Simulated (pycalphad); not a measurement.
**Phase fractions of Sn-19.02Zn (wt.%)**

CALPHAD calculation (pycalphad, COST 507 light-alloy database (1999)), 1 atm. These are 1990s assessments: newer ones move some temperatures and phases. Phase fractions are per mole of atoms.

```
T (°C)  liquid  hcp (Zn)  bct (Sn)
------  ------  --------  --------
277      1.000         -         -
252      0.922     0.078         -
227      0.861     0.139         -
202      0.815     0.185         -
177          -       ___       ___
152          -     0.296     0.704
127          -     0.296     0.704
102          -     0.297     0.703
77           -     0.297     0.703
52           -     0.298     0.702
27           -     0.298     0.702
```

Question: Complete the blanks.

Answer: 
- 177, hcp (Zn): 0.295
- 177, bct (Sn): 0.705
